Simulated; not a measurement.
# KBaBr2F (perovskite-derived) (P4/mmm): a many-body input that goes wrong, and its mend

A first try at the G0W0 gap of KBaBr2F (perovskite-derived) (P4/mmm), what the program said, and an input that works.

Program: an electronic-structure code. Level of theory: G0W0 on PBE, plane waves, PAW. Results are calculated unless marked as measured.

### Step 1. The structure

The structure is tetragonal, space group P4/mmm (No. 123). The conventional cell has a = 6.412 Å, b = 6.412 Å, c = 4.902 Å, α = 90.00°, β = 90.00°, γ = 90.00°. Nearest to K lie 8 Br at 4.04 Å. Ba has 2 F at 2.45 Å and 4 Br at 3.21 Å nearest. Nearest to Br lie 2 Ba at 3.21 Å and 4 K at 4.04 Å. Nearest to F lie 2 Ba at 2.45 Å. It derives from KBaF3. Farther neighbours and most contacts between anions are not listed.

The structure was relaxed with PBE. The runs that relaxed it are not among those shown. Spin-orbit coupling is left out unless a step names it. The default PAW set here is soft_2. Its files were made with PBE.

### Step 2. First try

Contents of input.yaml:

```yaml
crystal:
  lattice:
    - [6.4119189133, 0.0, 0.0]
    - [0.0, 6.4119189133, 0.0]
    - [0.0, 0.0, 4.9018943281]
  atoms:
    - { symbol: K, position: [0.0, 0.0, 0.0] }
    - { symbol: Ba, position: [0.5, 0.5, 0.5] }
    - { symbol: Br, position: [0.0, 0.5, 0.5] }
    - { symbol: F, position: [0.5, 0.5, 0.0] }
    - { symbol: Br, position: [0.5, 0.0, 0.5] }
kpoints:
  mp_grid: { grid: [2, 2, 2] }
hamiltonian:
  xc: pbe
scf:
  occupations: { method: fermi_dirac, width: 2.0 }
gw:
  n_empty_bands: 212
  ecut_chi: 60
  qp_bands: [v2, c2]
  qp_kpoints: band_edges
  screening: { model: contour_deformation }
```

Started as:

```console
$ dft run input.yaml --threads 4 --pin off --max-ram 17510MiB --backend cpu --events-out ev --progress --plain --runs-dir out
```

Numbers of over 12 decimals in the logs are rounded to 6 here.

The log of the run:

```text
band count auto-derived: 101 (N_el = 40.0; filled up to band 20; 25 by the electrons, moments and atoms)
Engine: dft, aarch64-unknown-linux-gnu
Pseudopotentials: kind: paw
Pseudopotential: K, paw, valence charge 9, recommended cutoff 420 eV (normal), K.paw
Pseudopotential: Ba, paw, valence charge 10, recommended cutoff 420 eV (normal), Ba.paw
Pseudopotential: Br, paw, valence charge 7, recommended cutoff 420 eV (normal), Br.paw
Pseudopotential: F, paw, valence charge 7, recommended cutoff 420 eV (normal), F.paw
Functional definition: PBE
  parameter kappa = 0.804
  parameter beta = 0.066725
  exchange = pbe_x(kappa = kappa, mu = beta*pi^2/3)
  correlation = pbe_c(beta = beta)
Crystal: 5 atoms, lattice volume = 201.530 Å³
Basis set: ecut = 420 eV, 3957 PW (Γ)
Bands: 101, of which v1, the nominal top of the filled ones, is band 20 counted from 1 (19 counted from 0)
Symmetry: 16 space group operations
Space group: P4/mmm (ITA 123), of the structure as read, at distance tolerance 5.9e-5 Å
k-points: 6 of 8
Non-local potential: K, projectors of the file, l = 0: 3, l = 1: 2, l = 2: 2
Non-local potential: Ba, projectors of the file, l = 0: 3, l = 1: 2, l = 2: 2, l = 3: 2
Non-local potential: Br, projectors of the file, l = 0: 2, l = 1: 2, l = 2: 2
Non-local potential: F, projectors of the file, l = 0: 2, l = 1: 2, l = 2: 1
PAW form: soft (Blöchl's): semilocal exchange-correlation on the pseudo side does not see the compensation charge
PAW one-centre angular grid: K, 110 points (default); XC on 64 Gauss nodes
PAW one-centre angular grid: Ba, 194 points (default); XC on 64 Gauss nodes
PAW one-centre angular grid: Br, 110 points (default); XC on 64 Gauss nodes
PAW one-centre angular grid: F, 110 points (default); XC on 64 Gauss nodes
Initial density: superposition of atomic densities (neutral atoms: chi_scale 0, normalization atom), corrected by the library's trained network
Initial wavefunctions: pseudopotential atomic-orbital guess
Functional: x = pbe(κ = 0.804, μ = 0.219515), c = pbe(β = 0.066725)
SCF iter   1: F=—  HF=-13883.371962 eV  |F-HF|=—  |Δ(HF+E_count)|=         —  Δρ=3.94e-2  dr2=6.77e0  ethr=1.77e-3  ⟨swp⟩=13.3  Hψ=4450  notcnv=0
preconditioner: auto → LDOS  [metal: Δε(μ)=3.830 eV  Ē_g=23.248 eV  σ=2.000 eV  W_gap=0.43  n_scr=30 (ndim 8)  ℏωp=15.3 eV  f_vac=0.167  D(μ)=2.46/eV (n_scr^D=10)  β→1.0]
SCF iter   2: F=—  HF=-13881.730717 eV  |F-HF|=—  |Δ(HF+E_count)|=    1.64e0  Δρ=9.40e-3  dr2=1.86e-1  ethr=1.77e-3  ⟨swp⟩=2.0  Hψ=811  notcnv=0
SCF iter   3: F=—  HF=-13881.706138 eV  |F-HF|=—  |Δ(HF+E_count)|=   2.46e-2  Δρ=5.83e-3  dr2=4.49e-2  ethr=4.64e-4  ⟨swp⟩=2.0  Hψ=682  notcnv=0
SCF iter   4: F=—  HF=-13881.695838 eV  |F-HF|=—  |Δ(HF+E_count)|=   1.03e-2  Δρ=7.75e-4  dr2=9.02e-4  ethr=1.12e-4  ⟨swp⟩=2.0  Hψ=761  notcnv=0
SCF iter   5: F=—  HF=-13881.695617 eV  |F-HF|=—  |Δ(HF+E_count)|=   2.21e-4  Δρ=9.38e-5  dr2=3.30e-5  ethr=2.25e-6  ⟨swp⟩=2.2  Hψ=1035  notcnv=0
SCF iter   6: F=—  HF=-13881.695616 eV  |F-HF|=—  |Δ(HF+E_count)|=   4.40e-7  Δρ=1.60e-5  dr2=9.62e-7  ethr=8.25e-8  ⟨swp⟩=2.5  Hψ=1017  notcnv=0
SCF iter   7: F=-13881.695616 eV  HF=-13881.695616 eV  |F-HF|=1.47e-8  |Δ(HF+E_count)|=   4.80e-8  Δρ=3.88e-6  dr2=3.55e-8  ethr=2.50e-10  ⟨swp⟩=11.0  Hψ=2866  notcnv=0
SCF 1 converged in 7 iterations: F = -13881.695616 eV  dr2 = 3.55e-8
[...]
NSCF: frozen V_eff on 6 k-points
SCF converged after 7 iterations
Free energy (F): -13881.695616 eV
Harris-Foulkes:  -13881.695616 eV  (|F-HF|=1.47e-8)
Internal energy: -13851.910977 eV  (E = F + TS)
E sigma→0 (E₀):  -13866.803297 eV
Entropy (-TS):   -29.784639 eV (-5956.928 meV/atom)
Fermi energy:    2.521392 eV
--- Per-component energies (eV) ---
  E_band       = -319.193970
  E_kinetic    = 900.739185
  E_local      = -2471.151618  (includes V_loc(G=0)·N_el)
  E_nonlocal   = 286.980588
  E_hartree    = 860.603390
  E_xc         = -905.965974
  E_vxc        = -602.154990  (∫ρ·V_xc dr)
  E_paw        = -10702.923711  (= ΣΔE_a)
  E_vpaw       = -154.816494  (= ΣTr[D̂ρ^β])
  E_aug_tail   = 0.002030  (compensation charges beyond the density's cutoff)
  E_ewald      = -1820.194868
  E_smearing   = -29.784639  (= −TS)
  E_closure    = 0.000000  (closes the sum)
  Σ components = -13881.695616   (vs F -13881.695616, Δ=0.00e0)
--- Band table (eV; the first three rows and the last of 6) ---
  k-point 0: bands = [... 16 lower, -0.8392, -0.7734, -0.7734, -0.7640, 4.2205, 5.6426, 6.6999, 6.9805, ... 77 higher]
  k-point 1: bands = [... 16 lower, -1.0820, -1.0743, -0.7503, -0.7503, 5.9313, 6.0318, 6.4882, 6.4882, ... 77 higher]
  k-point 2: bands = [... 16 lower, -1.1155, -0.8619, -0.8355, -0.8109, 5.3919, 5.8347, 6.5607, 7.1200, ... 77 higher]
  k-point 5: bands = [... 16 lower, -1.4463, -1.0946, -1.0946, -0.6992, 6.1575, 6.7963, 7.3722, 7.3722, ... 77 higher]
Error: G₀W₀ refused: G₀W₀ requires an insulating spectrum, but band 1 at k-index 0 (both counted from 0) has fractional occupation f = 1.9999957 (expected 0 or 2). The pass judges the occupations at the input's 2 eV smearing even where the SCF narrowed it. If the crystal has a gap, the smearing's tails reach a band edge, so set scf.occupations.method: fixed, or a narrower scf.occupations.width. For a metal, which is not supported, drop the gw: section
```

Elapsed: 11 s, on 4 threads of Arm Neoverse V1, shared host; peak memory 0.99 GiB.

Q: What is the fault?

The self-consistent loop converged; the step after it was not made.

The fault: smeared occupations of electronvolts. A wide smearing fills conduction states and empties valence ones, so the start is no longer the insulator.

### Step 3. A better input

Now the one-shot GW correction: screening in the RPA, then the self-energy of the levels asked for.

input.yaml, the sections that differ from step 2:

```yaml
kpoints:
  mp_grid: { grid: [2, 2, 4] }
scf:
  occupations: { method: fixed }
gw:
  n_empty_bands: 152
  ecut_chi: 48
  qp_bands: [v2, c2]
  qp_kpoints: band_edges
  screening: { model: contour_deformation }
# crystal, hamiltonian: as in step 2
```

The log of the run:

```text
[...]
Crystal: 5 atoms, lattice volume = 201.530 Å³
Basis set: ecut = 420 eV, 3957 PW (Γ)
Bands: 25, of which v1, the nominal top of the filled ones, is band 20 counted from 1 (19 counted from 0)
[... 1 set-up line left out ...]
[...]
k-points: 9 of 16
[...]
SCF iter   1: F=—  HF=-13871.187118 eV  |F-HF|=—  |Δ(HF+E_count)|=         —  Δρ=1.23e-3  dr2=5.39e-3  ethr=1.77e-3  ⟨swp⟩=5.6  Hψ=1042  notcnv=0  defer=23
[...]
SCF iter   6: F=-13871.185754 eV  HF=-13871.185754 eV  |F-HF|=6.34e-8  |Δ(HF+E_count)|=   8.63e-7  Δρ=5.15e-6  dr2=8.24e-8  ethr=2.50e-10  ⟨swp⟩=10.7  Hψ=1415  notcnv=0
SCF 1 converged in 6 iterations: F = -13871.185754 eV  dr2 = 8.24e-8
[...]
NSCF: frozen V_eff on 9 k-points
G₀W₀ screening: q 1/9
[... further progress lines ...]
SCF converged after 6 iterations
Free energy (F): -13871.185754 eV
[...]
Internal energy: -13871.185754 eV  (E = F + TS)
[...]
0    19      0.5109   -19.7395     2.5056   -15.8555  0.8020    -0.8971    -0.8675  root
     0    20      0.5933   -19.1035     2.5174   -15.1445  0.7977    -0.8829    -0.8483  root
     0    21      4.4204    -3.1279    -2.6658    -6.4573  0.8617     5.0883     5.0839  root
     0    22      5.9093    -4.3544    -2.9957    -8.4954  0.8468     7.0695     7.0547  root
     1    19      0.5235   -19.7524     2.4991   -15.8798  0.8022    -0.8792    -0.8499  root
     1    20      0.5235   -19.7524     2.4991   -15.8798  0.8022    -0.8792    -0.8499  root
     1    21      5.0897    -3.6127    -2.6969    -7.0523  0.8569     5.8384     5.8325  root
     1    22      6.0854    -4.5343    -3.0477    -8.7620  0.8447     7.2815     7.2654  root
[...]
8    19      0.2544   -20.3802     3.0122   -15.7816  0.7899    -1.3780    -1.3320  root
     8    20      0.5982   -19.1506     2.4428   -15.3146  0.7991    -0.8260    -0.7950  root
     8    21      6.1344    -2.5479    -2.7530    -6.0912  0.8591     6.9318     6.9247  root
     8    22      7.1369    -3.1883    -2.8084    -7.0674  0.8566     8.2212     8.2076  root
[key lines of the parts left out:]
Fermi energy:    0.598179 eV
```

It took 19 s on 4 threads; peak memory 0.76 GiB.

This step gave:

```
bands summed                                 : 172
RPA ε∞ on this mesh (eigenvalues)            : 2.140, 2.500, 2.500
plane waves in the screening matrix          : 161
q-points in the mesh                         : 16
G0W0 gap on the mesh                         : 5.879 eV
k of the valence top                         : -0.5, -0.5, -0.5
k of the conduction bottom                   : 0, 0, 0
starting gap on the mesh                     : 3.822 eV
Z at the valence top                         : 0.7991
Z at the conduction bottom                   : 0.8617
least direct G0W0 gap on the computed points : 5.932 eV
```

The gap on the mesh goes from 3.82 eV to 5.88 eV, a correction of +2.06 eV. Between the two edge states, bare exchange in place of the xc potential would open the gap by 7.17 eV, and correlation takes back 5.11 eV.

### Step 4. Summary of results

```yaml
first_try: the many-body step was refused after 11 s
better_run: G0W0 gap on the mesh 5.88 eV (2×2×4 mesh, 152 empty bands, screening to 48 eV)
```

**Reading.** The second run differs in: mesh, empty bands, screening cutoff (eV) and smearing (eV). Bands and cutoff are finite, so the gap is not at the basis limit. The miss can reach some tenths of an eV and take either sign; the mesh is an error of its own. The 2×2×4 mesh is coarse for this cell (its supercell is 13 Å along the shortest edge). The RPA ε∞ on it, from the PBE start, is 2.14 and 2.50; such meshes misread the long-range screening, most where the gap is narrow. The many-body steps are scalar-relativistic: spin-orbit coupling is not in them.

[Paths, hosts, dates, memory and timing lines, banners, echoed tables and standing remarks are left out of the program output.]

[Logs are printed without paths, hosts, clocks, repeated set-up lines and the standing remarks that a program may print on its own settings, such as how far it seeks lower states.]

[Runs of the session that timed out or met a known fault of the program may be left out.]

[Cells called generated may have been cut or substituted from an entry of the Crystallography Open Database or the Materials Project.]

[Hosts, paths, dates, database ids (printed as entryN), source tags and the programs' standing remarks are cut or masked in the printed files.]
